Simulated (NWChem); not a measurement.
Species: C₃H₄ClF; SMILES C(/Cl)(=C\C)F

Computed with NWChem. Pople sets run with spherical d functions. Structure relaxed at the B3LYP/6-31G* (spherical d) level. Level: B3LYP/6-31G* with SMD (1 M gas to 1 M solution), gas-phase geometry.

For solvent toluene:

| Quantity | Value |
|---|---|
| solvation free energy (kcal/mol) | -2.6 |
| cavity-dispersion-structure term (kcal/mol) | -1.5 |
| dipole in solution (D) | 2.09 |

Task: What are these values for solvent water?

Result: solvation free energy (kcal/mol): 1.4
cavity-dispersion-structure term (kcal/mol): 3.4
dipole in solution (D): 2.38
